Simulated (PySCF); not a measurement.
Gas-phase reaction: InBr + Br2 ⇌ InBr3

Computed with PySCF (xtb for GFN2) and rigid-rotor harmonic-oscillator thermochemistry at 1 bar. † marks an energy on the PBE0/def2-TZVP geometry and frequencies; other levels use their own. MP2 freezes the core. All species are closed-shell singlets. B3LYP is the form with VWN-RPA correlation. In: scalar-relativistic def2 core potential, no spin-orbit coupling. Br: all electrons, no relativistic terms. MP2 isn't extrapolated to the basis-set limit; its ΔH°(298 K) is -309.1 kJ in def2-SVP and -275.6 kJ in def2-TZVPP. The harmonic model lacks anharmonicity and excited electronic states, which grow with temperature; levels with a mode under 35 cm⁻¹ are left out. Soft modes under 120 cm⁻¹ make the harmonic entropy rough for InBr3.

```
level               ΔE electronic, kJ  ΔH°(298 K), kJ  ΔS°(298 K), J/K  ΔG°(1800 K), kJ
------------------  -----------------  --------------  ---------------  ---------------
B3LYP/def2-TZVP†                 -221            -218             -130                2
GFN2-xTB                         -149            -146             -122               60
MP2/def2-TZVPP†                  -278            -276             -130              -56
PBE/def2-TZVP†                   -228            -225             -130               -5
PBE0/def2-QZVP†                  -253            -250             -130              -30
PBE0/def2-SVP†                   -257            -254             -130              -34
ωB97M-V/def2-TZVP†               -265            -262             -130              -42
ωB97X-V/def2-TZVP†               -275            -272             -130              -52
```
ΔH° is lowest at MP2/def2-TZVPP† and highest at GFN2-xTB. No reference value is set beside these.
